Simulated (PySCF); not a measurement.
Gas-phase reaction: 3 SiH2Cl2 + HO2 + 2 Si2O(OH)6 → 3 SiHCl2 + 4 Si(OH)4

Method: PySCF energies plus ideal-gas RRHO corrections (1 bar). † marks an energy on the PBE0/def2-TZVP geometry and frequencies; other levels use their own. Open shells (unrestricted): HO2 (multiplicity 2), SiHCl2 (multiplicity 2); the rest are closed-shell singlets. No R ln 2 is added for the mirror-image form of Si2O(OH)6. Si2O(OH)6, SiHCl2: computed as isolated molecules; such fragments, hydroxides, amides, oligomers or adducts are transient or little studied in the gas. The harmonic model lacks anharmonicity and excited electronic states, which grow with temperature; levels with a mode under 35 cm⁻¹ are left out. Internal rotation in Si2O(OH)6, Si(OH)4 is treated as a harmonic vibration of one conformer, which makes the entropy rough.

```json
[
 {"level": "BLYP/def2-TZVP†", "ΔE electronic, kJ": "23", "ΔH°(298 K), kJ": "30", "ΔS°(298 K), J/K": "214", "ΔG°(1200 K), kJ": "-229"},
 {"level": "PBE/def2-TZVP†", "ΔE electronic, kJ": "27", "ΔH°(298 K), kJ": "33", "ΔS°(298 K), J/K": "214", "ΔG°(1200 K), kJ": "-225"},
 {"level": "PBE0/def2-TZVP", "ΔE electronic, kJ": "34", "ΔH°(298 K), kJ": "41", "ΔS°(298 K), J/K": "214", "ΔG°(1200 K), kJ": "-217"},
 {"level": "r2SCAN/def2-TZVP†", "ΔE electronic, kJ": "39", "ΔH°(298 K), kJ": "46", "ΔS°(298 K), J/K": "214", "ΔG°(1200 K), kJ": "-213"},
 {"level": "LDA/def2-TZVP†", "ΔE electronic, kJ": "62", "ΔH°(298 K), kJ": "68", "ΔS°(298 K), J/K": "214", "ΔG°(1200 K), kJ": "-190"}
]
```
ΔH° is lowest at BLYP/def2-TZVP† and highest at LDA/def2-TZVP†. No reference value is set beside these.
